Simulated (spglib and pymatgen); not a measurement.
# Tc3N: a form to analyse

Space group P-6m2 (No. 187); a = b = 2.7978 Å, c = 7.0393 Å, α = β = 90.00°, γ = 120.00°

| atom | site | symmetry | x | y | z |
|---|---|---|---|---|---|
| Tc | 1b | -6m2 | 0.0000 | 0.0000 | 0.5000 |
| Tc | 2i | 3m. | 0.6667 | 0.3333 | 0.1967 |
| N | 1a | -6m2 | 0.0000 | 0.0000 | 0.0000 |

### Question
Compute the powder pattern for Fe Kα radiation (λ = 1.93735 Å).

### Answer
Simulated powder pattern, Fe Kα, λ = 1.93735 Å (kinematic, ideal powder, no thermal factors, no anomalous dispersion; the 30 strongest lines at most, above 1 %, up to 2θ = 90°):

```csv
2θ (°),d (Å),I/Imax (%),hkl
15.82,7.039,2.9,(0001)
31.95,3.520,2.8,(0002)
47.13,2.423,51,(1 0 -1 0)
48.77,2.346,33,(0003)
50.02,2.291,50,(1 0 -1 1)
58.07,1.996,100,(1 0 -1 2)
66.79,1.760,5.0,(0004)
70.15,1.686,23,(1 0 -1 3)
85.73,1.424,5.9,(1 0 -1 4)
86.95,1.408,1.2,(0005)
87.65,1.399,30,(1 1 -2 0)
```

The structure is the DFT-relaxed one (GGA, GGA+U or r2SCAN) of Materials Project entry mp-1017987. By spglib and pymatgen, symprec 0.01 Å.
